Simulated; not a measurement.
# Lattice dynamics of SnTe2 monolayer (2H), part 2 of 2

Wanted: phonon frequencies of SnTe2 monolayer (2H) and what follows from them.

DFT PBEsol, scalar-relativistic, plane waves, PAW; PAW set soft_1.

So far. Step 4 (Tight relaxation): The largest force component left is 0.0096 meV/Å, within the tolerances set.

## 5. Zone-centre response

The zone centre comes first: it holds the modes that light can see, as far as symmetry allows. No field response is asked, since the mesh shows no gap.

input.yaml reads:

```yaml
crystal:
  lattice:
    - [3.7108259087, 0.0, 0.0]
    - [-1.8554129543, 3.213669506, 0.0]
    - [0.0, 0.0, 32.5758524092]
  atoms:
    - { symbol: Sn, position: [0.3333333333, 0.6666666667, 0.3069758506] }
    - { symbol: Te, position: [0.6666666667, 0.3333333333, 0.372462689] }
    - { symbol: Te, position: [0.6666666667, 0.3333333333, 0.2414890122] }
  periodic: [true, true, false]
kpoints:
  mp_grid: { grid: [18, 18, 1] }
hamiltonian:
  xc: pbesol
  pseudopotentials: { kind: paw, paw: { folder: soft_1 }, xc_functional: pbe }
scf:
  occupations: { method: methfessel_paxton, width: 0.2 }
output:
  eigenvalues: true
phonons:
  method: dfpt
```

Command:

```
$ dft run input.yaml --threads 4 --pin off --max-ram 16384MiB --backend cpu --events-out ev --progress --plain --runs-dir out
```

Numbers of over 12 decimals in the logs are rounded to 6 here.

What it wrote:

```text
Warning: crystal.symmetry: narrowed to the stabiliser of the run's FFT grids — unitary ops 12 → 6. A phonons.method: dfpt run fills in the rows of the dynamical matrix that it does not solve by its symmetry operations, which is exact only for operations that map its FFT grids onto themselves: filled in by any other, the frequencies could depend on the order in which like atoms are typed, or, by more than the grids' own error, on where the crystal sits among the grids' points. Excluded: 6 operations. The run can therefore solve more perturbations, solve them on more k-points, or both, and cost more. [rest of the remark cut]
[...]
Crystal: 3 atoms, lattice volume = 388.479 Å³
Basis set: ecut = 420 eV, 7633 PW (Γ), exchange–correlation on 50×50×450 points (8 copies of the dense FFT grid, shifted against one another)
Bands: 28, of which v1, the nominal top of the filled ones, is band 23 counted from 1 (22 counted from 0)
Symmetry: 12 space group operations
k-points: 91 of 324 (irreducible under 2 space group operations, time reversal used)
[...]
SCF iter  10: F=-19752.672340 eV  HF=-19752.672340 eV  |F-HF|=6.91e-11  |Δ(HF+E_count)|=  9.24e-10  S|Δr|=    0.00e0  Δρ=2.45e-8  dr2=4.53e-12  ethr=1.00e-12  ⟨swp⟩=17.7  Hψ=20463  notcnv=0
SCF 1 converged in 10 iterations: F = -19752.672340 eV  dr2 = 4.53e-12
[...]
DFPT response loops at Γ: preconditioner auto → none (partly filled bands, converged f_vac=0.740); β = 0.50; Broyden in place of MSR1
SCF converged after 10 iterations
[...]
Free energy (F): -19752.672340 eV
[...]
Internal energy: -19752.675221 eV  (E = F + TS)
E sigma→0 (E₀):  -19752.673060 eV
Entropy (-TS):   0.002881 eV (0.960 meV/atom)
Fermi energy:    -4.900852 eV
[...]
--- Band table (eV; the first three rows and the last of 91) ---
  k-point 0: bands = [... 19 lower, -4.3301, -4.1161, -4.1161, -3.6220, -3.6220, -0.8817 (-0.8821°), -0.5328, -0.5328, ... 1 higher]
  k-point 1: bands = [... 19 lower, -4.7849, -4.2114, -3.9397, -3.9290, -3.6772, -0.8080 (-0.8080°), -0.7681 (-0.7687°), -0.4790, ... 1 higher]
  k-point 2: bands = [... 19 lower, -5.5700, -4.6746, -4.4594, -3.8288, -3.8203, -1.3621 (-1.3621°), -0.5542 (-0.5551°), -0.3739, ... 1 higher]
  k-point 90: bands = [... 19 lower, -8.4994, -8.1132, -6.7691, -5.9663, -5.2318, -3.3026, -1.0928, -0.9844, ... 1 higher]
  ° read free of the cell's end (the report's vacuum.weakly_bound_levels)
--- Phonons (Γ-DFPT): 6 representative perturbations + reference, on 91 of 324 k-points (Σ response iterations 24) ---
  ASR residual: 6.010e-5 → 0.000e0 eV/Å²; symmetrization residual: 3.127e-5 eV/Å²
  The last average, over the group as it would stand without the narrowing to the FFT grids, took up to 4.103e-6 eV/Å² of the zone centre's force constants
  ASR residual per site (eV/Å²): 6.01e-5 3.76e-5 3.84e-5
  Γ frequencies (cm⁻¹): 0.00 0.00 0.00 60.11 60.11 92.36 92.36 105.77 121.18
  non-analytic LO–TO correction: not included (Born effective charges unavailable; polar crystals: no LO–TO splitting at Γ)
```

It took 3.8 min on 4 threads of Arm Neoverse V1, shared host; peak memory 3 GiB; 15 min of CPU time.

Numbers from this step:

```
sum-rule residual before enforcement                    : 6.01e-5 eV/Å²
point group                                             : -6m2
highest optical mode at the zone centre (no LO-TO term) : 121.2 cm⁻¹
lowest optical zone-centre mode                         : 60.11 cm⁻¹
```

Patterns of degenerate modes are one choice out of their space. Modes at Γ, with each element's share of the kinetic energy:

```tsv
mode	frequency (cm⁻¹)	symmetry	Sn %	Te %
1	0.0	acoustic	32	68
2	0.0	acoustic	32	68
3	0.0	acoustic	32	68
4	60.1	E''	0	100
5	60.1	E''	0	100
6	92.4	E'	68	32
7	92.4	E'	68	32
8	105.8	A1'	0	100
9	121.2	A2''	68	32
```

Displacements in mode 5 (60.1 cm⁻¹), the largest set to 1:
```
Sn1  0.00  0.00  0.00
Te2 -0.13 -1.00  0.00
Te3  0.13  1.00  0.00
```

Displacements in mode 7 (92.4 cm⁻¹), the largest set to 1:
```
Sn1  0.00  1.00  0.00
Te2  0.00 -0.47  0.00
Te3  0.00 -0.47  0.00
```

Before it was imposed, the acoustic sum rule was missed by 6.0e-5 eV/Å². Small misses are needed for a sound result but don't prove that mesh and cutoff are converged. The lowest optical mode is real, 60.1 cm⁻¹.

## 6. Phonons on a q mesh

Stability and thermal properties need the whole zone. Linear response on a 4×4×1 q mesh gives force constants as far as a supercell of that size would.

Changes to input.yaml since step 5:

```diff
@@ -11,3 +11,3 @@
 kpoints:
-  mp_grid: { grid: [18, 18, 1] }
+  mp_grid: { grid: [20, 20, 1] }
 hamiltonian:
@@ -21 +21,10 @@
   method: dfpt
+  qmesh: [4, 4, 1]
+  temperatures: { t_max: 1000, t_step: 50 }
+  qpath:
+    path:
+      - [0.0, 0.0, 0.0]
+      - [0.5, 0.0, 0.0]
+      - [0.33333333, 0.33333333, 0.0]
+      - [0.0, 0.0, 0.0]
+    npoints: 10
```

What it wrote:

```text
[...]
Crystal: 3 atoms, lattice volume = 388.479 Å³
Basis set: ecut = 420 eV, 7633 PW (Γ), exchange–correlation on 50×50×450 points (8 copies of the dense FFT grid, shifted against one another)
Bands: 28, of which v1, the nominal top of the filled ones, is band 23 counted from 1 (22 counted from 0)
Symmetry: 12 space group operations
k-points: 44 of 400 (irreducible under 6 space group operations, time reversal used)
[...]
SCF iter  10: F=-19752.667477 eV  HF=-19752.667477 eV  |F-HF|=9.46e-11  |Δ(HF+E_count)|=  2.87e-10  S|Δr|=    0.00e0  Δρ=3.21e-8  dr2=5.68e-12  ethr=1.00e-12  ⟨swp⟩=17.9  Hψ=10168  notcnv=0
SCF 1 converged in 10 iterations: F = -19752.667477 eV  dr2 = 5.68e-12
[...]
phonons: the bands overlap, so this run is a metal and interpolates without the dipole-dipole term. If the crystal is really an insulator or semiconductor, its LO-TO splitting is missing
NSCF: frozen V_eff on 44 k-points
WARN: eigensolver did not converge in 27 slots of this pass, the one above among them; of largest residual over every band (k=22): 1 band(s) unlocked (lowest unlocked band 27, counted from 0; max residual 1.90e-2 eV among the unlocked bands, 1.90e-2 eV over every band); of lowest unlocked band (k=4): band 27
[...]
DFPT response loops at q = (0, 0, 0) (fractional): preconditioner auto → none (partly filled bands, converged f_vac=0.740); β = 0.50; Broyden in place of MSR1
[...]
SCF converged after 10 iterations
[...]
Free energy (F): -19752.667477 eV
[...]
Internal energy: -19752.664318 eV  (E = F + TS)
E sigma→0 (E₀):  -19752.666687 eV
Entropy (-TS):   -0.003159 eV (-1.053 meV/atom)
Fermi energy:    -4.918913 eV
[...]
--- Band table (eV; the first three rows and the last of 44) ---
  k-point 0: bands = [... 19 lower, -4.3285, -4.1143, -4.1143, -3.6208, -3.6208, -0.8815 (-0.8819°), -0.5300, -0.5300, ... 1 higher]
  k-point 1: bands = [... 19 lower, -4.7169, -4.1921, -3.9449, -3.8821, -3.6657, -0.7870 (-0.7875°), -0.7607 (-0.7608°), -0.4857, ... 1 higher]
  k-point 2: bands = [... 19 lower, -5.3969, -4.5086, -4.3993, -3.8323, -3.7910, -1.2387 (-1.2387°), -0.5986 (-0.5995°), -0.3911, ... 1 higher]
  k-point 43: bands = [... 19 lower, -8.8239, -8.0824, -7.6654, -5.6485, -5.5987, -4.1350, -1.2098, -0.6310, ... 1 higher]
  ° read free of the cell's end (the report's vacuum.weakly_bound_levels)
--- Phonons (Γ-DFPT): 6 representative perturbations + reference (Σ response iterations 24) ---
  ASR residual: 1.926e-4 → 0.000e0 eV/Å²; symmetrization residual: 5.292e-5 eV/Å²
[...]
ASR residual per site (eV/Å²): 1.93e-4 2.97e-5 5.75e-5
  Γ frequencies (cm⁻¹): 0.00 0.00 0.00 59.58 59.58 92.52 92.52 100.63 116.91
--- Phonons (arbitrary-q DFPT): 4 irreducible q on the 4×4×1 mesh ---
  q = [0.0000, 0.0000, 0.0000] (star 1, of the zone-centre solve; hermiticity 2.60e-5, symmetrization 1.26e-10, taken by the last average 3.38e-6): -0.00 -0.00 0.00 59.58 59.58 92.52 92.52 100.63 116.91
  q = [0.0000, 0.2500, 0.0000] (star 6, 9 solved perturbations on 210 of 400 k-point pairs; hermiticity 1.13e-5, symmetrization 2.64e-9, taken by the last average 6.47e-6): -25.95 18.92 34.68 62.19 63.76 78.46 96.88 119.22 121.45
[...]
q = [0.2500, 0.2500, 0.0000] (star 6, 6 solved perturbations in 1830 linear systems a pass and spin channel, the states on 400 of 400 k-point pairs; hermiticity 9.71e-6, symmetrization 1.93e-9, taken by the last average 2.51e-6): -28.84 22.45 54.04 63.99 74.18 78.15 109.03 111.20 140.17
  sum rule: each row above includes the acoustic sum rule's correction from the zone centre's row sums; it moved no ω² by more than (0.66 cm⁻¹)²
  mesh force constants: q→R imaginary residual 2.77e-18; ASR residual 1.926e-4 → 0.000e0 eV/Å²; symmetrization residual 3.553e-15 eV/Å²
  interpolated dispersion: 31 rows × 9 modes
  density of states and harmonic sums: on the 20×20×1 q-mesh, interpolated from the force constants of a 4×4×1 supercell (no non-analytic term)
  largest difference from the sums on the solved wave vectors: F 4.96e-2 eV, S 6.00e-5 and C_V 1.04e-5 eV/K
  zero-point energy: 0.038510 eV/cell   skipped modes (ω ≤ 0): 46, of them read as no rigid motion or as one in doubt: 43 (9.975e-1 modes/cell left out, lowest -30.91 cm⁻¹)   left out of the sums: 1.12e-1 of the cell's modes: C_V's classical limit lies that fraction below 3 k_B per atom; for a crystal, a wire or a layer, F and S can be off by more, and a phonons.interpolated_qmesh denser along its periods is the remedy for the sampling
```

Wall time 31 min (4 threads); peak memory 8.2 GiB.

Numbers from this step:

| Item | Value |
| --- | --- |
| sum-rule residual before enforcement | 1.93e-4 eV/Å² |
| lowest frequency on the path | -30.91 cm⁻¹ |
| highest frequency on the path or at a solved wavevector | 144.9 cm⁻¹ |
| highest optical mode at the zone centre (no LO-TO term) | 116.9 cm⁻¹ |
| lowest optical zone-centre mode | 59.58 cm⁻¹ |
| lowest mode on the q mesh (acoustic modes at Γ apart) | -30.91 cm⁻¹ |

Frequencies (cm⁻¹) solved at each irreducible wavevector; negative means imaginary. Frequencies by wavevector, by row:

```tsv
q in reciprocal lattice units	star	mode 1	mode 2	mode 3	mode 4	mode 5	mode 6	mode 7	mode 8	mode 9
0 0 0	1	0	0	0	59.6	59.6	92.5	92.5	100.6	116.9
0 0.25 0	6	-25.9	18.9	34.7	62.2	63.8	78.5	96.9	119.2	121.5
0 -0.5 0	3	-30.9	10.3	64.2	68.8	76.4	87.2	91.8	102.9	139.1
0.25 0.25 0	6	-28.8	22.4	54	64	74.2	78.2	109	111.2	140.2
```

Interpolated from a 4×4×1 q mesh. The phonon branches at the labelled points (cm⁻¹):

```tsv
point	branch 1	branch 2	branch 3	branch 4	branch 5	branch 6	branch 7	branch 8	branch 9
Γ	0	0	0	60	60	92	92	101	117
halfway	-26	19	35	62	64	78	97	119	121
M	-31	10	64	69	76	87	92	103	139
halfway	-26	18	61	64	78	82	102	110	142
K	-27	29	55	71	74	81	107	114	145
halfway	-29	14	42	59	68	76	99	120	126
Γ	0	0	0	60	60	92	92	101	117
```

The phonon branches as a text plot (rows in cm⁻¹):

```
    141 |                 ************************
    134 |             ****                        **
    127 |           **                              **
    119 |***********                              ***************
    112 |     ****  ****           ***************       **
    105 | ****          *********************  *****       *****
     97 |*    **********  **   ****                 *******     *
     90 |*****              ***                            ******
     83 |     ****  ********   ****************          ****
     75 |         **      *****    **********************
     68 |           ************   ************     *****
     61 |*************  **************         ******************
     53 |             **              ************
     46 |           **                            **
     39 |                                           **
     31 |         **                    ***           ***
     24 |       **                  ****   *******       **
     17 |   ************        ****              ****     **
      9 | ****          ********                      **********
      2 |*                                                      *
     -5 | **                                                 ***
    -13 |   **                                             **
    -20 |     ****                                       **
    -27 |         ***************************************
         Γ                   M           K                      Γ
```

Tetrahedra on a 20×20×1 mesh, mean over bins of 2 cm-1. Interpolated from a 4×4×1 q mesh. Table of phonon density of states by wavenumber; read off at these points:

wavenumber (cm⁻¹), phonon density of states (1/cm⁻¹/cell) and a bar:
```
    -31.0      0.035 ####
    -29.0      0.223 ############################
    -25.0      0.026 ###
    -19.0      0.011 #
    -13.0      0.006 #
     -7.0      0.003 
     -1.0      0.000 
      5.0      0.003 
     11.0      0.041 #####
     17.0      0.124 ################
     23.0      0.029 ####
     29.0      0.016 ##
     35.0      0.012 ##
     41.0      0.014 ##
     47.0      0.018 ##
     53.0      0.029 ####
     61.0      0.236 ##############################
     67.0      0.084 ###########
     73.0      0.081 ##########
     79.0      0.167 #####################
     85.0      0.037 #####
     91.0      0.006 #
     97.0      0.056 #######
    103.0      0.096 ############
    107.0      0.108 ##############
    109.0      0.080 ##########
    115.0      0.042 #####
    121.0      0.082 ##########
    127.0      0.019 ##
    133.0      0.028 ####
    139.0      0.072 #########
    145.0      0.014 ##
```

The partial phonon density of states has structure finer than the step of the table below, so its rows give means over 10 cm⁻¹, whole bins alone (the curve runs from -40.9 to 159 cm⁻¹). Peaks (cm⁻¹: height): Sn -28.3: 0.0450, 15.7: 0.0249, 77.3: 0.0335, 104.9: 0.0675, 120.0: 0.0431, 138.9: 0.0360; Te -28.3: 0.0920, 15.7: 0.0816, 60.9: 0.178, 78.5: 0.110, 106.2: 0.0342.

Phonopy on the run's constants, 17x17x1 mesh, Gaussian sigma 2.0 cm-1. Interpolated from a 4×4×1 q mesh. Table of partial phonon density of states by wavenumber; means over each step; values in 1/cm⁻¹/cell:

```tsv
wavenumber (cm⁻¹)	Sn	Te
-30	0.0248	0.0513
-20	0.00657	0.0122
-10	0.00144	0.00288
0	4.9e-4	0.00107
10	0.0105	0.0331
20	0.0133	0.0474
30	0.00251	0.0136
40	0.00137	0.0127
50	0.00180	0.0249
60	0.00594	0.127
70	0.00835	0.0749
80	0.0249	0.0846
90	0.0172	0.0133
100	0.0519	0.0223
110	0.0520	0.0281
120	0.0326	0.0232
130	0.0145	0.0102
140	0.0279	0.0163
150	0.00190	0.00119
```

Symmetry leaves 4 wavevectors to solve. The lowest mode among them, the acoustic zeros apart, lies at q = (0, -0.5, 0) and is imaginary, 30.9i cm⁻¹, so the energy falls along it.

## 7. Isotope substitution, element Sn, natural mass 118.71 amu

An isotope changes the mass and not the force constants, so no new electronic calculation is needed; the shifts show which modes move this element.

The same force constants with the mass of Sn changed from 118.710 to 123.905 u (phonopy, no LO-TO term). Both lists are sorted by frequency; levels can cross, so a row need not hold one and the same mode. Modes under 3 cm⁻¹ are left out. Isotope shifts, by row:

```tsv
q	rank	natural mass (cm⁻¹)	changed mass (cm⁻¹)
0 0 0	4	59.58	59.58
0 0 0	5	59.58	59.58
0 0 0	6	92.52	91.18
0 0 0	7	92.52	91.18
0 0 0	8	100.6	100.6
0 0 0	9	116.9	115.2
0 0.25 0	1	-25.95	-25.75
0 0.25 0	2	18.92	18.81
0 0.25 0	3	34.68	34.6
0 0.25 0	4	62.19	62.15
0 0.25 0	5	63.76	63.76
0 0.25 0	6	78.46	77.79
0 0.25 0	7	96.88	95.39
0 0.25 0	8	119.2	117.7
0 0.25 0	9	121.5	120.2
0 -0.5 0	1	-30.91	-30.76
0 -0.5 0	2	10.33	10.28
0 -0.5 0	3	64.2	64.02
0 -0.5 0	4	68.83	68.83
0 -0.5 0	5	76.38	76.23
0 -0.5 0	6	87.19	86.81
0 -0.5 0	7	91.83	90.5
0 -0.5 0	8	102.9	101.2
0 -0.5 0	9	139.1	137.1
0.25 0.25 0	1	-28.84	-28.62
0.25 0.25 0	2	22.45	22.36
0.25 0.25 0	3	54.04	53.98
0.25 0.25 0	4	63.99	63.91
0.25 0.25 0	5	74.18	73.62
0.25 0.25 0	6	78.15	78.13
0.25 0.25 0	7	109	107.2
0.25 0.25 0	8	111.2	109.8
0.25 0.25 0	9	140.2	138.4
```

A mode of this element alone would shift by -2.12 %. The highest zone-centre frequency without the field goes from 116.9 to 115.2 cm⁻¹ (-1.4 %). The product of the frequency ratios over all optical modes at Γ is 0.957; the product rule, (m/m′)^(3k/2) (M′/M)^(3/2) with k = 1 such atoms and M the mass of the cell, gives 0.957.

## 8. Isotope substitution, element Te, natural mass 127.6 amu

The same for Te, from 127.60 to 129.91 u.

The same force constants with the mass of Te changed from 127.600 to 129.906 u (phonopy, no LO-TO term). Both lists are sorted by frequency; levels can cross, so a row need not hold one and the same mode. Modes under 3 cm⁻¹ are left out. Isotope shifts, by row:

```tsv
q	rank	natural mass (cm⁻¹)	changed mass (cm⁻¹)
0 0 0	4	59.58	59.05
0 0 0	5	59.58	59.05
0 0 0	6	92.52	92.26
0 0 0	7	92.52	92.26
0 0 0	8	100.6	99.74
0 0 0	9	116.9	116.6
0 0.25 0	1	-25.95	-25.81
0 0.25 0	2	18.92	18.8
0 0.25 0	3	34.68	34.4
0 0.25 0	4	62.19	61.65
0 0.25 0	5	63.76	63.19
0 0.25 0	6	78.46	78.03
0 0.25 0	7	96.88	96.65
0 0.25 0	8	119.2	118.8
0 0.25 0	9	121.5	120.9
0 -0.5 0	1	-30.91	-30.69
0 -0.5 0	2	10.33	10.26
0 -0.5 0	3	64.2	63.71
0 -0.5 0	4	68.83	68.22
0 -0.5 0	5	76.38	75.76
0 -0.5 0	6	87.19	86.56
0 -0.5 0	7	91.83	91.58
0 -0.5 0	8	102.9	102.7
0 -0.5 0	9	139.1	138.7
0.25 0.25 0	1	-28.84	-28.67
0.25 0.25 0	2	22.45	22.28
0.25 0.25 0	3	54.04	53.58
0.25 0.25 0	4	63.99	63.44
0.25 0.25 0	5	74.18	73.75
0.25 0.25 0	6	78.15	77.47
0.25 0.25 0	7	109	108.8
0.25 0.25 0	8	111.2	110.8
0.25 0.25 0	9	140.2	139.7
```

A mode of this element alone would shift by -0.89 %. The highest zone-centre frequency without the field goes from 116.9 to 116.6 cm⁻¹ (-0.3 %). The product of the frequency ratios over all optical modes at Γ is 0.965; the product rule, (m/m′)^(3k/2) (M′/M)^(3/2) with k = 2 such atoms and M the mass of the cell, gives 0.965.

## 9. Results

| Item | Value |
| --- | --- |
| space group after relaxation (within 0.01 Å) | P-6m2 |
| area per atom | 3.98 Å² |
| electronic character | no gap on this mesh |
| highest optical mode at the zone centre (no LO-TO term) | 121 cm⁻¹ |
| lowest optical zone-centre mode | 60.1 cm⁻¹ |
| lowest mode on the q mesh (acoustic modes at Γ apart) | -30.9 cm⁻¹ |
| highest frequency on the path or at a solved wavevector | 145 cm⁻¹ |
| imaginary modes on the 4×4×1 q mesh | yes |

**Reading.** Modes are clearly imaginary (beyond 10i cm⁻¹) at 3 of the 4 irreducible wavevectors, most at q = (0, -0.5, 0) (30.9i cm⁻¹), so this structure is not a minimum of the energy. The optical modes at Γ span 60 to 121 cm⁻¹. The highest mode in this list at Γ, 121.2 cm⁻¹, has its largest share on Sn (68 % of the kinetic energy). With no gap, or one that is small against the smearing, the frequencies hang on the k mesh and the smearing, most of all near Kohn anomalies. In a sheet or slab the interpolated bending branch near Γ is rough, since the rotational sum rule isn't imposed. Spin-orbit coupling is left out, which can matter for the heavy elements here. The PAW files were made for PBE and serve the other functionals too. A phonon run warned that its eigensolver left some bands unconverged in a pass. The starting cell was built on a prototype and not taken from a measurement. These are harmonic frequencies at zero temperature: anharmonic shifts, linewidths and thermal expansion are left out.

[Logs are printed without paths, hosts, clocks, repeated set-up lines and the standing remarks that a program may print on its own settings, such as how far it seeks lower states.]

[Hosts, paths, dates, database ids (printed as entryN), source tags and the programs' standing remarks are cut or masked in the printed files.]
